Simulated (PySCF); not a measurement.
Gas-phase reaction: 2 GeH₂F₂ = GeHF₃ + GeH₂ + HF

Computed with PySCF and rigid-rotor harmonic-oscillator thermochemistry at 1 bar. † marks an energy on the PBE0/def2-TZVP geometry and frequencies. MP2 freezes the core. All species are closed-shell singlets. Ge: all electrons, no relativistic terms. GeH₂F₂, GeHF₃, GeH₂: computed as isolated molecules; such fragments, hydroxides, amides, oligomers or adducts are transient or little studied in the gas. MP2 isn't extrapolated to the basis-set limit.

M06-2X/def2-TZVP† gives ΔH°(298 K) = 232 kJ.

Problem. What do r2SCAN/def2-TZVP†, MP2/def2-TZVPP†, HF/def2-TZVP† give?

Solution. r2SCAN/def2-TZVP†: 239 kJ; MP2/def2-TZVPP†: 232 kJ; HF/def2-TZVP†: 219 kJ. For scale, ΔH°(298 K) is 232 kJ at this level, 218 kJ at ωB97M-V/def2-TZVP†, and runs from 200 to 246 kJ over the 20 levels computed.
